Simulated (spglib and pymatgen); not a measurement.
Simulated powder pattern, Fe Kα, λ = 1.93735 Å (kinematic, ideal powder, no thermal factors, no anomalous dispersion; the 14 strongest lines at most, above 1 %, up to 2θ = 90°):

```tsv
2θ (°)	I/Imax (%)
26.50	21
31.36	17
37.82	28
39.19	71
42.49	24
45.87	40
49.93	100
51.27	38
56.39	29
65.44	13
68.71	12
75.53	18
79.68	22
81.68	12
```

Q: To which candidate does the pattern belong?
A) Ca2CdPt2, Immm (No. 71), a = 4.4497 Å, b = 5.8939 Å, c = 8.5384 Å, α = β = γ = 90.00°
B) Ba(Cd2Pt)2, P4₂/mnm (No. 136), a = b = 8.4532 Å, c = 4.4782 Å, α = β = γ = 90.00°
C) BaSbPt, P-6m2 (No. 187), a = b = 4.5680 Å, c = 4.9864 Å, α = β = 90.00°, γ = 120.00°
D) Ba(InPt)2, I4/mmm (No. 139), a = b = 4.5740 Å, c = 11.6870 Å, α = β = γ = 90.00°

A: B, Ba(Cd2Pt)2, P4₂/mnm (No. 136), a = b = 8.4532 Å, c = 4.4782 Å, α = β = γ = 90.00°

Other candidates: Ca2CdPt2, DFT-relaxed, Materials Project mp-1069824; BaSbPt, DFT-relaxed, Materials Project mp-8606; Ba(InPt)2, DFT-relaxed, Materials Project mp-1214750.

Structure: Materials Project mp-1104609, relaxed with DFT. Analysis: spglib and pymatgen, 0.01 Å.
